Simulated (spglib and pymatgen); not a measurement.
## Rb2Pd(IBr2)2 in I4/mmm

Space group I4/mmm (No. 139); a = b = 8.531 Å, c = 9.019 Å, α = β = γ = 90.00°

| atom | site | symmetry | x | y | z |
|---|---|---|---|---|---|
| Rb | 4d | -4m2 | 0.0000 | 0.5000 | 0.2500 |
| Pd | 2a | 4/mmm | 0.0000 | 0.0000 | 0.0000 |
| I | 4e | 4mm | 0.0000 | 0.0000 | 0.3398 |
| Br | 8h | m.2m | 0.2057 | 0.2057 | 0.0000 |

### Question
List all atoms of the conventional cell.

### Answer
18 atoms, in fractional coordinates:

| atom | x | y | z |
|---|---|---|---|
| Rb | 0.0000 | 0.5000 | 0.2500 |
| Rb | 0.0000 | 0.5000 | 0.7500 |
| Rb | 0.5000 | 0.0000 | 0.2500 |
| Rb | 0.5000 | 0.0000 | 0.7500 |
| Pd | 0.0000 | 0.0000 | 0.0000 |
| Pd | 0.5000 | 0.5000 | 0.5000 |
| I | 0.0000 | 0.0000 | 0.3398 |
| I | 0.0000 | 0.0000 | 0.6602 |
| I | 0.5000 | 0.5000 | 0.1602 |
| I | 0.5000 | 0.5000 | 0.8398 |
| Br | 0.2057 | 0.2057 | 0.0000 |
| Br | 0.2057 | 0.7943 | 0.0000 |
| Br | 0.2943 | 0.2943 | 0.5000 |
| Br | 0.2943 | 0.7057 | 0.5000 |
| Br | 0.7057 | 0.2943 | 0.5000 |
| Br | 0.7057 | 0.7057 | 0.5000 |
| Br | 0.7943 | 0.2057 | 0.0000 |
| Br | 0.7943 | 0.7943 | 0.0000 |

Structure: Materials Project mp-567948, relaxed with DFT. Analysis: spglib and pymatgen, 0.01 Å.
